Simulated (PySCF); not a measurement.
Gas-phase reaction: 2 GaBr₃ + 6 H = Ga₂H₆ + 3 Br₂

Energies from PySCF, thermal terms from the rigid-rotor harmonic-oscillator model, ideal gas at 1 bar. † marks an energy on the PBE0/def2-TZVP geometry and frequencies. CCSD(T) freezes the core. Open shells (unrestricted): H (multiplicity 2); the rest are closed-shell singlets. B3LYP is the form with VWN-RPA correlation. Br, Ga: all electrons, no relativistic terms. Ga₂H₆: computed as isolated molecules; such fragments, hydroxides, amides, oligomers or adducts are transient or little studied in the gas. CCSD(T) isn't extrapolated to the basis-set limit; its ΔH°(298 K) is -303.9 kJ in def2-SVP and -386.7 kJ in def2-TZVPP. The harmonic model lacks anharmonicity and excited electronic states, which grow with temperature; levels with a mode under 35 cm⁻¹ are left out. Soft modes under 120 cm⁻¹ make the harmonic entropy rough for GaBr₃.

ΔH° and ΔS° at 298 K: B3LYP/def2-TZVP† -460 kJ, -377 J/K; BLYP/def2-TZVP† -480 kJ, -377 J/K; CCSD(T)/def2-TZVPP† -387 kJ, -377 J/K; HF/def2-TZVP† -15 kJ, -377 J/K.

Q: With the heat capacities included, give log10 K (1 bar) at 500, 600, 1000, 1200, 2500 K from B3LYP/def2-TZVP†, BLYP/def2-TZVP†, CCSD(T)/def2-TZVPP†, HF/def2-TZVP†.

A: 
```
T (K)  B3LYP/def2-TZVP†  BLYP/def2-TZVP†  CCSD(T)/def2-TZVPP†  HF/def2-TZVP†
-----  ----------------  ---------------  -------------------  -------------
500                27.9             29.9                 20.2          -18.5
600                19.5             21.3                 13.2          -19.1
1000                2.6              3.6                 -1.2          -20.6
1200               -1.8             -0.9                 -4.9          -21.1
2500              -13.2            -12.8                -14.7          -22.5
```
